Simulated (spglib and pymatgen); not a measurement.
Film: Zr2GaFe3, P6₃/mmc (No. 194), a = b = 5.0321 Å, c = 8.2109 Å, α = β = 90.00°, γ = 120.00°.

Substrate: Pt, Fm-3m (No. 225), a = b = c = 3.9432 Å, α = β = γ = 90.00°; face (111).

Task: Find a small coincidence cell for low-index faces of Zr2GaFe3 on Pt (111), and its misfit.

Result: Several could match; the one computed here: lattice matching after Zur and McGill, cells up to 250 Å², about 3 % in length and 1 % in angle, strain as put on the film; geometry alone, chemistry at the interface ignored.

```csv
film face,film meshes,substrate meshes,area (Å²),side 1 (Å),side 2 (Å),angle (°),strain 1 (%),strain 2 (%)
(001),4,13,87.5,10.05,10.05,60.0,-0.1,-0.1
(100),6,37,249.1,10.05,24.78,89.1,-0.1,+0.6
(110),none,–,–,–,–,–,–,–
(101),4,28,188.5,12.15,15.52,87.6,+1.5,-0.8
```

Pt: The structure is the DFT-relaxed one (GGA, GGA+U or r2SCAN) of Materials Project entry mp-126.

The structure is the DFT-relaxed one (GGA, GGA+U or r2SCAN) of Materials Project entry mp-1102059. Analysis: spglib and pymatgen, 0.01 Å.
